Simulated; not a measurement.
## W2NO2 monolayer: a soft mode frozen in

Wanted: the energy along a soft mode of W2NO2 monolayer and the structure at the end.

Main program and level: unnamed code; DFT LDA, scalar-relativistic, plane waves, PAW.

## Step 1: The starting structure

The cell holds 5 atoms: 1 N, 2 W and 2 O. Its edges and angles: a = 3.136 Å, b = 3.136 Å, c = 32.600 Å, α = 90.0°, β = 90.0°, γ = 120.0°. Vacuum lies along c.

## Step 2: The dispersion

The cell comes from relaxations at this level that are not shown. Stability and thermal properties need the whole zone. Linear response on a 2×2×1 q mesh gives force constants as far as a supercell of that size would.

Contents of input.yaml:

```yaml
crystal:
  lattice:
    - [3.1360870587, 0.0, 0.0]
    - [-1.5680435294, 2.7159310613, 0.0]
    - [0.0, 0.0, 32.6]
  atoms:
    - { symbol: "N", position: [0.0, 0.0, 0.3067484663] }
    - { symbol: W, position: [0.3333333333, 0.6666666667, 0.3382181706] }
    - { symbol: W, position: [0.6666666667, 0.3333333333, 0.2752787619] }
    - { symbol: O, position: [0.6666666667, 0.3333333333, 0.3694405224] }
    - { symbol: O, position: [0.3333333333, 0.6666666667, 0.2440564101] }
  periodic: [true, true, false]
kpoints:
  mp_grid: { grid: [18, 18, 1] }
hamiltonian:
  xc: lda
scf:
  occupations: { method: methfessel_paxton, width: 0.15 }
output:
  eigenvalues: true
phonons:
  method: dfpt
  qmesh: [2, 2, 1]
  temperatures: { t_max: 1000, t_step: 50 }
  qpath:
    path:
      - [0.0, 0.0, 0.0]
      - [0.5, 0.0, 0.0]
      - [0.33333333, 0.33333333, 0.0]
      - [0.0, 0.0, 0.0]
    npoints: 10
```

Command:

```
$ dft run input.yaml --threads 8 --pin off --max-ram 14336MiB --backend cpu --events-out ev --progress --plain --runs-dir out
```

Numbers of over 12 decimals in the logs are rounded to 6 here.

The program printed:

```text
Warning: crystal.symmetry: narrowed to the stabiliser of the run's FFT grids — unitary ops 12 → 6. A phonons.method: dfpt run fills in the rows of the dynamical matrix that it does not solve by its symmetry operations, which is exact only for operations that map its FFT grids onto themselves: filled in by any other, the frequencies could depend on the order in which like atoms are typed, or, by more than the grids' own error, on where the crystal sits among the grids' points. Excluded: 6 operations. The run can therefore solve more perturbations, solve them on more k-points, or both, and cost more. [rest of the remark cut]
Engine: dft, x86_64-unknown-linux-gnu
Pseudopotentials: kind: paw
Pseudopotential: N, paw, valence charge 5, recommended cutoff 420 eV (normal), N.paw
Pseudopotential: W, paw, valence charge 14, recommended cutoff 420 eV (normal), W.paw
Pseudopotential: O, paw, valence charge 6, recommended cutoff 420 eV (normal), O.paw
Functional definition: SPW92
  exchange = slater_x
  correlation = pw_c
Crystal: 5 atoms, lattice volume = 277.667 Å³
Basis set: ecut = 420 eV, 5401 PW (Γ), exchange–correlation on 48×48×450 points (8 copies of the dense FFT grid, shifted against one another)
Bands: 28, of which v1, the nominal top of the filled ones, is band 23 counted from 1 (22 counted from 0)
Symmetry: 12 space group operations
k-points: 37 of 324 (irreducible under 6 space group operations, time reversal used)
Non-local potential: N, projectors of the file, l = 0: 2, l = 1: 2, l = 2: 1
Non-local potential: W, projectors of the file, l = 0: 3, l = 1: 2, l = 2: 2, l = 3: 1
Non-local potential: O, projectors of the file, l = 0: 2, l = 1: 2, l = 2: 1
PAW form: soft (Blöchl's): semilocal exchange-correlation on the pseudo side does not see the compensation charge
PAW frozen core: N, regenerated for the run's functional, and the local potential with it (the file was generated under x = pbe(κ = 0.804, μ = 0.219515), c = pbe(β = 0.066725))
PAW frozen core: W, regenerated for the run's functional, and the local potential with it (the file was generated under x = pbe(κ = 0.804, μ = 0.219515), c = pbe(β = 0.066725))
PAW frozen core: O, regenerated for the run's functional, and the local potential with it (the file was generated under x = pbe(κ = 0.804, μ = 0.219515), c = pbe(β = 0.066725))
PAW one-centre angular grid: N, 110 points (default); XC on 64 Gauss nodes
PAW one-centre angular grid: W, 590 points (default); XC on 64 Gauss nodes
PAW one-centre angular grid: O, 110 points (default); XC on 64 Gauss nodes
Initial density: superposition of atomic densities (neutral atoms: chi_scale 0, normalization atom), corrected by the library's trained network
Initial wavefunctions: pseudopotential atomic-orbital guess
Functional: x = slater, c = lda
SCF iter   1: F=—  HF=-21744.208170 eV  |F-HF|=—  |Δ(HF+E_count)|=         —  Δρ=6.89e-3  dr2=2.00e-1  ethr=1.77e-3  ⟨swp⟩=13.7  Hψ=8433  notcnv=0
preconditioner: auto → LDOS  [metal: Δε(μ)=0.001 eV  Ē_g=10.319 eV  σ=0.150 eV  W_gap=0.01  n_scr=20 (ndim 8)  ℏωp=12.0 eV  f_vac=0.790  D(μ)=2.41/eV (n_scr^D=12)  β→1.0]
SCF iter   2: F=—  HF=-21744.208320 eV  |F-HF|=—  |Δ(HF+E_count)|=   1.51e-4  S|Δr|=    0.00e0  Δρ=5.56e-3  dr2=1.22e-1  ethr=4.43e-4  ⟨swp⟩=3.8  Hψ=2728  notcnv=0  defer=37
SCF iter   3: F=—  HF=-21744.185441 eV  |F-HF|=—  |Δ(HF+E_count)|=   2.29e-2  S|Δr|=    0.00e0  Δρ=7.46e-4  dr2=1.35e-3  ethr=2.71e-4  ⟨swp⟩=3.2  Hψ=1960  notcnv=0  defer=37
SCF iter   4: F=—  HF=-21744.186069 eV  |F-HF|=—  |Δ(HF+E_count)|=   6.28e-4  S|Δr|=    0.00e0  Δρ=2.25e-4  dr2=1.82e-4  ethr=2.99e-6  ⟨swp⟩=3.9  Hψ=2866  notcnv=0  defer=26
SCF iter   5: F=—  HF=-21744.186027 eV  |F-HF|=—  |Δ(HF+E_count)|=   4.19e-5  S|Δr|=    0.00e0  Δρ=9.18e-5  dr2=1.32e-5  ethr=4.04e-7  ⟨swp⟩=3.4  Hψ=2332  notcnv=0  defer=26
SCF iter   6: F=—  HF=-21744.186036 eV  |F-HF|=—  |Δ(HF+E_count)|=   8.60e-6  S|Δr|=    0.00e0  Δρ=2.72e-5  dr2=1.60e-6  ethr=2.93e-8  ⟨swp⟩=3.7  Hψ=2499  notcnv=0  defer=26
SCF iter   7: F=—  HF=-21744.185850 eV  |F-HF|=—  |Δ(HF+E_count)|=   1.86e-4  S|Δr|=    0.00e0  Δρ=6.44e-6  dr2=9.04e-8  ethr=3.55e-9  ⟨swp⟩=4.0  Hψ=2536  notcnv=0  defer=22
SCF iter   8: F=—  HF=-21744.185851 eV  |F-HF|=—  |Δ(HF+E_count)|=   6.73e-7  S|Δr|=    0.00e0  Δρ=1.19e-6  dr2=4.01e-9  ethr=2.01e-10  ⟨swp⟩=3.2  Hψ=2290  notcnv=0  defer=22
SCF iter   9: F=—  HF=-21744.185851 eV  |F-HF|=—  |Δ(HF+E_count)|=   8.55e-8  S|Δr|=    0.00e0  Δρ=2.04e-7  dr2=8.10e-11  ethr=8.91e-12  ⟨swp⟩=4.4  Hψ=2964  notcnv=0  defer=22
SCF iter  10: F=-21744.185851 eV  HF=-21744.185851 eV  |F-HF|=9.82e-11  |Δ(HF+E_count)|=   3.21e-9  S|Δr|=    0.00e0  Δρ=3.27e-8  dr2=1.80e-12  ethr=1.00e-12  ⟨swp⟩=25.4  Hψ=10870  notcnv=0
SCF 1 converged in 10 iterations: F = -21744.185851 eV  dr2 = 1.80e-12
  greatest PAW one-centre occupation: 1.000 electrons in one spin orbital (limit 2), on the W atom at site 2 (counted from 0), in its partial waves of l = 0
phonons: the bands overlap, so this run is a metal and interpolates without the dipole-dipole term. If the crystal is really an insulator or semiconductor, its LO-TO splitting is missing
NSCF: frozen V_eff on 37 k-points
WARN: eigensolver did not converge (k=7): 1 band(s) unlocked after 2 eigensolves, warm-restarted (20 sweeps on the last) at ethr=1.64e-12 eV (storage-precision floor; scheduled 1.00e-12 eV) (lowest unlocked band 27, counted from 0; max residual 3.16e-5 eV among the unlocked bands, 3.16e-5 eV over every band; other slots of this pass that fall short are told together in one closing line; warning suppressed until the next SCF loop or pass starts)
WARN: eigensolver did not converge in 4 slots of this pass, the one above among them; of largest residual over every band (k=27): 1 band(s) unlocked (lowest unlocked band 27, counted from 0; max residual 4.44e-5 eV among the unlocked bands, 4.44e-5 eV over every band); of lowest unlocked band (k=7): band 27
NSCF: frozen V_eff on 91 k-points
DFPT response loops at q = (0, 0, 0) (fractional): preconditioner auto → none (partly filled bands, converged f_vac=0.788); β = 0.50; Broyden in place of MSR1
NSCF: frozen V_eff on 182 k-points
DFPT response loops at q = (0, -0.5, 0) (fractional): mixed as the last ones told, above
SCF converged after 10 iterations
Stability not checked: this state was not tested for a lower state beside it, because cold or Methfessel-Paxton smearing, or corrected tetrahedra, fill the levels in a way that the test cannot read (fill_not_monotonic; see scf.lower_state_search)
Free energy (F): -21744.185851 eV
Harris-Foulkes:  -21744.185851 eV  (|F-HF|=9.82e-11)
Internal energy: -21744.188293 eV  (E = F + TS)
E sigma→0 (E₀):  -21744.186461 eV
Entropy (-TS):   0.002442 eV (0.488 meV/atom)
Fermi energy:    -5.745828 eV
--- Per-component energies (eV) ---
  E_band       = -1270.914195
  E_kinetic    = 1390.432176
  E_local      = -142532.238868  (includes V_loc(G=0)·N_el)
  E_nonlocal   = 159.595688
  E_hartree    = 70403.876068
  E_xc         = -735.708397
  E_vxc        = -741.784424  (∫ρ·V_xc dr)
  E_paw        = -17032.180278  (= ΣΔE_a)
  E_vpaw       = -354.675918  (= ΣTr[D̂ρ^β])
  E_aug_tail   = 0.004981  (compensation charges beyond the density's cutoff)
  E_ewald      = 66601.190144
  E_core_change = 0.840193  (= ΣΔE_core)
  E_smearing   = 0.002442  (= −TS)
  E_closure    = -0.000000  (closes the sum)
  Σ components = -21744.185851   (vs F -21744.185851, Δ=0.00e0)
--- Band table (eV; the first three rows and the last of 37) ---
  k-point 0: bands = [... 19 lower, -9.5367, -8.6309, -8.6309, -6.4391, -4.6173, -4.6173, -4.3316, -2.8100, ... 1 higher]
  k-point 1: bands = [... 19 lower, -9.4489, -8.3865, -8.3620, -6.4866, -4.5846, -4.5392, -4.3031, -2.9291, ... 1 higher]
  k-point 2: bands = [... 19 lower, -9.3060, -8.1193, -7.8972, -6.5139, -4.4705, -4.3736, -4.2120, -3.1209, ... 1 higher]
  k-point 36: bands = [... 19 lower, -10.6084, -6.7983, -6.7983, -6.6367, -3.7821, -3.7821, -3.1373, -1.3061, ... 1 higher]
--- Phonons (Γ-DFPT): 10 representative perturbations + reference (Σ response iterations 58) ---
  ASR residual: 6.884e-5 → 0.000e0 eV/Å²; symmetrization residual: 1.117e-5 eV/Å²
  The last average, over the group as it would stand without the narrowing to the FFT grids, took up to 6.429e-6 eV/Å² of the zone centre's force constants
  ASR residual per site (eV/Å²): 6.88e-5 3.25e-5 1.96e-5 4.02e-5 3.60e-5
  Γ frequencies (cm⁻¹): 0.00 0.00 0.00 123.51 123.51 234.93 391.35 391.35 432.01 432.01 464.32 542.40 554.14 716.77 716.77
--- Phonons (arbitrary-q DFPT): 2 irreducible q on the 2×2×1 mesh ---
  q = [0.0000, 0.0000, 0.0000] (star 1, of the zone-centre solve; hermiticity 6.70e-7, symmetrization 5.12e-11, taken by the last average 1.93e-7): -0.00 0.00 0.00 123.51 123.51 234.93 391.35 391.35 432.01 432.01 464.32 542.40 554.14 716.77 716.77
  q = [0.0000, -0.5000, 0.0000] (star 3, 15 solved perturbations on 91 of 324 k-point pairs; hermiticity 2.60e-7, symmetrization 9.90e-11, taken by the last average 1.70e-7): -134.02 -50.87 135.97 144.71 151.21 236.84 407.90 418.49 419.63 442.01 457.17 493.16 517.13 693.66 724.37
  sum rule: each row above includes the acoustic sum rule's correction from the zone centre's row sums; it moved no ω² by more than (1.16 cm⁻¹)²
  mesh force constants: q→R imaginary residual 2.40e-17; ASR residual 6.884e-5 → 0.000e0 eV/Å²; symmetrization residual 2.132e-14 eV/Å²
  interpolated dispersion: 31 rows × 15 modes
  density of states and harmonic sums: on the 24×24×1 q-mesh, interpolated from the force constants of a 2×2×1 supercell (no non-analytic term)
  largest difference from the sums on the solved wave vectors: F 3.25e-1 eV, S 4.53e-4 and C_V 1.29e-4 eV/K
  zero-point energy: 0.327798 eV/cell   skipped modes (ω ≤ 0): 48, of them read as no rigid motion or as one in doubt: 45 (7.535e-1 modes/cell left out, lowest -134.02 cm⁻¹)   left out of the sums: 5.06e-2 of the cell's modes: C_V's classical limit lies that fraction below 3 k_B per atom; for a crystal, a wire or a layer, F and S can be off by more, and a phonons.interpolated_qmesh denser along its periods is the remedy for the sampling
```

Elapsed: 8.3 min, on 8 threads of Intel Xeon Platinum 8488C (Sapphire Rapids), shared host; peak memory 2.1 GiB.

Numbers from this step:

* gap on the k-mesh: 0 eV
* sum-rule residual before enforcement: 6.88e-5 eV/Å²
* lowest frequency on the path: -134.0 cm⁻¹
* point group: -3m
* highest frequency on the path or at a solved wavevector: 724.4 cm⁻¹
* area per atom: 1.703 Å²
* highest optical mode at the zone centre (no LO-TO term): 716.8 cm⁻¹
* lowest optical zone-centre mode: 123.5 cm⁻¹
* lowest mode on the q mesh (acoustic modes at Γ apart): -134.0 cm⁻¹

Frequencies (cm⁻¹) solved at each irreducible wavevector; negative means imaginary. Frequencies by wavevector, by row:

| q in reciprocal lattice units | star | mode 1 | mode 2 | mode 3 | mode 4 | mode 13 | mode 14 | mode 15 |
| --- | --- | --- | --- | --- | --- | --- | --- | --- |
| 0 0 0 | 1 | 0 | 0 | 0 | 123.5 | 554.1 | 716.8 | 716.8 |
| 0 -0.5 0 | 3 | -134 | -50.9 | 136 | 144.7 | 517.1 | 693.7 | 724.4 |

Interpolated from a 2×2×1 q mesh, rough between the solved points. The phonon branches at the labelled points (cm⁻¹):

| point | branch 1 | branch 2 | branch 3 | branch 4 | branch 12 | branch 13 | branch 14 | branch 15 |
| --- | --- | --- | --- | --- | --- | --- | --- | --- |
| Γ | 0 | 0 | 0 | 124 | 542 | 554 | 717 | 717 |
| halfway | 47 | 69 | 95 | 124 | 505 | 518 | 699 | 715 |
| M | -134 | -51 | 136 | 145 | 493 | 517 | 694 | 724 |
| halfway | -109 | 80 | 134 | 138 | 486 | 510 | 694 | 717 |
| K | -75 | 119 | 119 | 137 | 475 | 502 | 702 | 702 |
| halfway | 43 | 90 | 104 | 116 | 497 | 507 | 696 | 715 |
| Γ | 0 | 0 | 0 | 124 | 542 | 554 | 717 | 717 |

Symmetry leaves 2 wavevectors to solve. The lowest mode among them, the acoustic zeros apart, lies at q = (0, -0.5, 0) and is imaginary, 134.0i cm⁻¹, so the energy falls along it.

## Step 3: The mode frozen in, largest atomic shift 0 Å

The mode followed lies at q = (0, -0.5, 0) with frequency 50.9i cm⁻¹, one of the unstable modes though not the softest. At small amplitude the distorted cell has space group no. 13 by a symmetry search on the positions. The undistorted cell that holds it gives the zero of energy on the same k mesh.

System of this step: W2NO2 monolayer. The cell holds 10 atoms: 2 N, 4 W and 4 O. Its edges and angles: a = 3.136 Å, b = 5.432 Å, c = 32.600 Å, α = 90.0°, β = 90.0°, γ = 90.0°. It derives from W2NO2. Vacuum lies along c.

Contents of input.yaml:

```yaml
crystal:
  lattice:
    - [3.1360870587, 0.0, 0.0]
    - [0.0, 5.4318621226, 0.0]
    - [0.0, 0.0, 32.6]
  atoms:
    - { symbol: "N", position: [0.5, 0.5, 0.3067484663] }
    - { symbol: "N", position: [0.0, 0.0, 0.3067484663] }
    - { symbol: W, position: [0.0, 0.3333333333, 0.3382181706] }
    - { symbol: W, position: [0.5, 0.8333333333, 0.3382181706] }
    - { symbol: W, position: [0.5, 0.1666666667, 0.2752787619] }
    - { symbol: W, position: [1.0, 0.6666666667, 0.2752787619] }
    - { symbol: O, position: [0.5, 0.1666666667, 0.3694405224] }
    - { symbol: O, position: [1.0, 0.6666666667, 0.3694405224] }
    - { symbol: O, position: [0.0, 0.3333333333, 0.2440564101] }
    - { symbol: O, position: [0.5, 0.8333333333, 0.2440564101] }
  periodic: [true, true, false]
kpoints:
  mp_grid: { grid: [12, 8, 1] }
hamiltonian:
  xc: lda
scf:
  occupations: { method: methfessel_paxton, width: 0.15 }
output:
  forces: true
  stress: true
  eigenvalues: true
```

The program printed:

```text
[...]
Crystal: 10 atoms, lattice volume = 555.334 Å³
Basis set: ecut = 420 eV, 10877 PW (Γ)
Bands: 55, of which v1, the nominal top of the filled ones, is band 45 counted from 1 (44 counted from 0)
Symmetry: 8 space group operations
[...]
k-points: 35 of 96
[...]
k-point 0: bands = [... 41 lower, -8.6284, -8.1575, -6.4374, -5.8243, -5.6373, -4.6162, -4.6150, -4.4080, ... 6 higher]
  k-point 1: bands = [... 41 lower, -8.3051, -8.1790, -6.4935, -5.9225, -5.6096, -4.5731, -4.5195, -4.2941, ... 6 higher]
  k-point 2: bands = [... 41 lower, -8.0816, -7.7791, -6.4933, -6.1783, -5.5777, -4.4234, -4.3352, -4.2445, ... 6 higher]
  k-point 34: bands = [... 41 lower, -8.1558, -5.8258, -5.8258, -5.6388, -5.6388, -4.4099, -4.4099, -4.0490, ... 6 higher]
[key lines of the parts left out:]
SCF converged after 8 iterations
Free energy (F): -43488.371197 eV
Fermi energy:    -5.738811 eV
P = ½ c Tr σ = 0.0499 N/m
```

It took 14 s on 8 threads; peak memory 2.1 GiB.

Numbers from this step:

* energy from the undistorted cell: 0 meV/atom

## Step 4: The mode frozen in, largest atomic shift 0.08 Å

The atoms are moved along the unstable eigenvector, the largest shift by 0.08 Å, with the cell fixed.

Contents of input.yaml:

```yaml
crystal:
  lattice:
    - [3.1360870587, 0.0, 0.0]
    - [0.0, 5.4318621226, 0.0]
    - [0.0, 0.0, 32.6]
  atoms:
    - { symbol: "N", position: [0.5255094959, 0.5, 0.3067484663] }
    - { symbol: "N", position: [-0.0255094959, 0.0, 0.3067484663] }
    - { symbol: W, position: [0.022140016, 0.3333333333, 0.3382181706] }
    - { symbol: W, position: [0.477859984, 0.8333333333, 0.3382181706] }
    - { symbol: W, position: [0.477859984, 0.1666666667, 0.2752787619] }
    - { symbol: W, position: [1.022140016, 0.6666666667, 0.2752787619] }
    - { symbol: O, position: [0.5165525295, 0.1666666667, 0.3694405224] }
    - { symbol: O, position: [0.9834474705, 0.6666666667, 0.3694405224] }
    - { symbol: O, position: [-0.0165525295, 0.3333333333, 0.2440564101] }
    - { symbol: O, position: [0.5165525295, 0.8333333333, 0.2440564101] }
  periodic: [true, true, false]
kpoints:
  mp_grid: { grid: [12, 8, 1] }
hamiltonian:
  xc: lda
scf:
  occupations: { method: methfessel_paxton, width: 0.15 }
output:
  forces: true
  stress: true
  eigenvalues: true
```

The program printed:

```text
[...]
Crystal: 10 atoms, lattice volume = 555.334 Å³
Basis set: ecut = 420 eV, 10877 PW (Γ)
Bands: 55, of which v1, the nominal top of the filled ones, is band 45 counted from 1 (44 counted from 0)
Symmetry: 4 space group operations
[...]
k-points: 35 of 96
[...]
k-point 0: bands = [... 41 lower, -8.5934, -8.1821, -6.7302, -5.5939, -5.5909, -4.9223, -4.6592, -4.5486, ... 6 higher]
  k-point 1: bands = [... 41 lower, -8.3391, -8.1695, -6.8047, -5.6739, -5.5958, -4.8294, -4.5597, -4.4978, ... 6 higher]
  k-point 2: bands = [... 41 lower, -8.1201, -7.7942, -6.8863, -5.8554, -5.6114, -4.6021, -4.3622, -4.3511, ... 6 higher]
  k-point 34: bands = [... 41 lower, -8.1752, -5.7966, -5.7966, -5.7098, -5.7098, -4.3980, -4.3980, -4.1136, ... 6 higher]
[key lines of the parts left out:]
SCF converged after 7 iterations
Free energy (F): -43488.381670 eV
Fermi energy:    -5.732791 eV
P = ½ c Tr σ = -0.4851 N/m
```

Elapsed: 13 s, on 8 threads; peak memory 2.1 GiB.

Numbers from this step:

| Item | Value |
| --- | --- |
| energy from the undistorted cell | -1.066 meV/atom |

The energy, extrapolated to zero smearing, is -1.07 meV/atom against the undistorted cell.

## Step 5: Energy along the mode, all amplitudes (two of the runs are shown above)

An imaginary frequency means negative curvature, so the energy should fall and then rise again as anharmonic terms take over.

This step gave:

| Item | Value |
| --- | --- |
| depth at the lowest point sampled | 1.066 meV/atom |
| largest atomic shift at that point | 0.08 Å |

The energy from the parent by largest atomic shift:

| largest atomic shift (Å) | energy from the parent (meV/atom) |
| --- | --- |
| 0.0000 | 0 |
| 0.0400 | -0.519 |
| 0.0800 | -1.07 |
| 0.1400 | -0.646 |
| 0.2200 | 13.4 |

Displacement at unit largest shift by atom:

| atom | x (Å) | y (Å) | z (Å) | size |
| --- | --- | --- | --- | --- |
| N1 | 1.00 | 0.00 | 0.00 | 1.00 |
| N2 | -1.00 | 0.00 | 0.00 | 1.00 |
| W3 | 0.87 | 0.00 | 0.00 | 0.87 |
| W4 | -0.87 | 0.00 | 0.00 | 0.87 |
| W5 | -0.87 | 0.00 | 0.00 | 0.87 |
| W6 | 0.87 | 0.00 | 0.00 | 0.87 |
| O7 | 0.65 | 0.00 | 0.00 | 0.65 |
| O8 | -0.65 | 0.00 | 0.00 | 0.65 |
| O9 | -0.65 | 0.00 | 0.00 | 0.65 |
| O10 | 0.65 | 0.00 | 0.00 | 0.65 |

The lowest of the steps tried is at 0.08 Å, 1.07 meV/atom below the parent; the bottom of the well need not coincide with a step.

(Part 1 of 2 ends here.)

[Logs are printed without paths, hosts, clocks, repeated set-up lines and the standing remarks that a program may print on its own settings, such as how far it seeks lower states.]

[Hosts, paths, dates, database ids (printed as entryN), source tags and the programs' standing remarks are cut or masked in the printed files.]
